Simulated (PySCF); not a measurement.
Gas-phase reaction: 2 TiCl2(OH)2 + 2 Cl → 2 TiCl3OH + H2O2

Method: PySCF energies plus ideal-gas RRHO corrections (1 bar). S°(298 K) at PBE0/def2-TZVP differs from the NASA 1993 table for H2O2 (-8 J/mol/K); whether the harmonic model or the table's entry is off was not settled. † marks an energy on the PBE0/def2-TZVP geometry and frequencies; other levels use their own. 6-31G* has spherical d functions here. Open shells (unrestricted): Cl (multiplicity 2, electronic degeneracy 6); the rest are closed-shell singlets. Spin-orbit splitting is ignored; it lowers the true energy and changes the entropy of Cl. B3LYP is the form with VWN-RPA correlation. No R ln 2 is added for the mirror-image form of H2O2. TiCl2(OH)2, TiCl3OH: computed as isolated molecules; such fragments, hydroxides, amides, oligomers or adducts are transient or little studied in the gas. The harmonic model lacks anharmonicity and excited electronic states, which grow with temperature; levels with a mode under 35 cm⁻¹ are left out. Internal rotation in H2O2 is treated as a harmonic vibration of one conformer, which makes the entropy rough. Soft modes under 120 cm⁻¹ make the harmonic entropy rough for TiCl2(OH)2, TiCl3OH. Warning, point group unlike the PBE0 one: TiCl3OH (HF/6-31G*).

ΔH° and ΔS° at 298 K: B3LYP/6-31G* -72 kJ, -101 J/K; B3LYP/def2-TZVP† -96 kJ, -102 J/K; HF/6-31G* 121 kJ, -85 J/K; HF/def2-TZVP† 76 kJ, -102 J/K.

With the heat capacities included, give log10 K (1 bar) at 500, 600, 800, 1000, 1200 K from B3LYP/6-31G*, B3LYP/def2-TZVP†, HF/6-31G*, HF/def2-TZVP†.


| T (K) | B3LYP/6-31G* | B3LYP/def2-TZVP† | HF/6-31G* | HF/def2-TZVP† |
|---|---|---|---|---|
| 500 | 2.2 | 4.6 | -17.2 | -13.3 |
| 600 | 0.9 | 2.9 | -15.2 | -12.1 |
| 800 | -0.9 | 0.6 | -12.7 | -10.6 |
| 1000 | -1.9 | -0.8 | -11.2 | -9.7 |
| 1200 | -2.7 | -1.7 | -10.3 | -9.2 |
